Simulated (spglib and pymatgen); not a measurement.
**Sr$_{2}$Cu(SeO$_{3}$)$_{3}$ in P-1**

```cif
data_Cu2O18Se6Sr4
_chemical_formula_sum 'Sr4 Cu2 Se6 O18'
_space_group_name_H-M_alt 'P-1'
_space_group_IT_number 2
_space_group_name_Hall '-P 1'
_cell_length_a 7.32927
_cell_length_b 7.89419
_cell_length_c 8.77807
_cell_angle_alpha 102.263
_cell_angle_beta 105.349
_cell_angle_gamma 96.669
loop_
_space_group_symop_operation_xyz
  'x, y, z'
  '-x, -y, -z'
loop_
_atom_site_label
_atom_site_type_symbol
_atom_site_symmetry_multiplicity
_atom_site_Wyckoff_symbol
_atom_site_fract_x
_atom_site_fract_y
_atom_site_fract_z
_atom_site_occupancy
Sr1 Sr 2 i 0.37560 0.51560 0.19260 1
Sr2 Sr 2 i 0.24110 0.09010 0.39080 1
Cu1 Cu 2 i 0.08560 0.34110 0.74760 1
Se1 Se 2 i 0.89990 0.20210 0.03000 1
Se2 Se 2 i 0.22680 0.63130 0.58680 1
Se3 Se 2 i 0.36520 0.08180 0.79540 1
O1 O 2 i 0.17100 0.62300 0.37940 1
O2 O 2 i 0.22330 0.40660 0.59020 1
O3 O 2 i 0.52910 0.29860 0.35140 1
O4 O 2 i 0.05750 0.81850 0.15870 1
O5 O 2 i 0.81550 0.39730 0.05770 1
O6 O 2 i 0.12530 0.24830 0.16660 1
O7 O 2 i 0.51540 0.12930 0.68200 1
O8 O 2 i 0.15260 0.00180 0.64180 1
O9 O 2 i 0.66160 0.70170 0.11910 1
```

### Question
Do the factor-group analysis of the Γ-point phonons.

### Answer
Point group -1, 30 atoms in the primitive cell, 90 modes. Γ = 45Ag + 45Au. Acoustic: 3Au. IR active: 42Au. Raman active: 45Ag. Silent: none. (Labels as in phonopy's character tables, standard setting.)

The structure is the DFT-relaxed one (GGA, GGA+U or r2SCAN) of Materials Project entry mp-17738. (spglib and pymatgen; tolerance 0.01 Å.)
